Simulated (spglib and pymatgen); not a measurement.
## Ta₂Be: a form to analyse

Space group I4/mcm (No. 140); a = b = 6.0189 Å, c = 4.9023 Å, α = β = γ = 90.00°

```tsv
atom	site	symmetry	x	y	z
Ta	8h	m.2m	0.1602	0.3398	0.0000
Be	4a	422	0.0000	0.0000	0.2500
```

**Question.** Which lines does a powder of this crystal give with Cu Kα radiation (λ = 1.54184 Å)?

**Answer.** Simulated powder pattern, Cu Kα, λ = 1.54184 Å (kinematic, ideal powder, no thermal factors, no anomalous dispersion; the 30 strongest lines at most, above 1 %, up to 2θ = 90°):

```json
[
 {"2θ (°)": "20.87", "d (Å)": "4.256", "I/Imax (%)": "13", "hkl": "(110)"},
 {"2θ (°)": "29.69", "d (Å)": "3.009", "I/Imax (%)": "14", "hkl": "(200)"},
 {"2θ (°)": "36.66", "d (Å)": "2.451", "I/Imax (%)": "23", "hkl": "(002)"},
 {"2θ (°)": "38.14", "d (Å)": "2.359", "I/Imax (%)": "100", "hkl": "(211)"},
 {"2θ (°)": "42.48", "d (Å)": "2.128", "I/Imax (%)": "1.3", "hkl": "(220)"},
 {"2θ (°)": "42.56", "d (Å)": "2.124", "I/Imax (%)": "5.8", "hkl": "(112)"},
 {"2θ (°)": "47.79", "d (Å)": "1.903", "I/Imax (%)": "14", "hkl": "(310)"},
 {"2θ (°)": "47.86", "d (Å)": "1.901", "I/Imax (%)": "9.0", "hkl": "(202)"},
 {"2θ (°)": "61.64", "d (Å)": "1.505", "I/Imax (%)": "4.2", "hkl": "(400)"},
 {"2θ (°)": "61.70", "d (Å)": "1.503", "I/Imax (%)": "12", "hkl": "(312)"},
 {"2θ (°)": "65.83", "d (Å)": "1.419", "I/Imax (%)": "8.5", "hkl": "(330)"},
 {"2θ (°)": "66.87", "d (Å)": "1.399", "I/Imax (%)": "15", "hkl": "(411)"},
 {"2θ (°)": "66.99", "d (Å)": "1.397", "I/Imax (%)": "20", "hkl": "(213)"},
 {"2θ (°)": "69.89", "d (Å)": "1.346", "I/Imax (%)": "1.2", "hkl": "(420)"},
 {"2θ (°)": "73.91", "d (Å)": "1.282", "I/Imax (%)": "5.5", "hkl": "(402)"},
 {"2θ (°)": "77.79", "d (Å)": "1.228", "I/Imax (%)": "11", "hkl": "(332)"},
 {"2θ (°)": "77.96", "d (Å)": "1.226", "I/Imax (%)": "2.9", "hkl": "(004)"},
 {"2θ (°)": "81.61", "d (Å)": "1.180", "I/Imax (%)": "1.3", "hkl": "(422)"},
 {"2θ (°)": "85.56", "d (Å)": "1.135", "I/Imax (%)": "1.6", "hkl": "(204)"}
]
```

Coordinates from mp-11278 of the Materials Project (computed, not measured). Worked out with spglib and pymatgen to 0.01 Å.
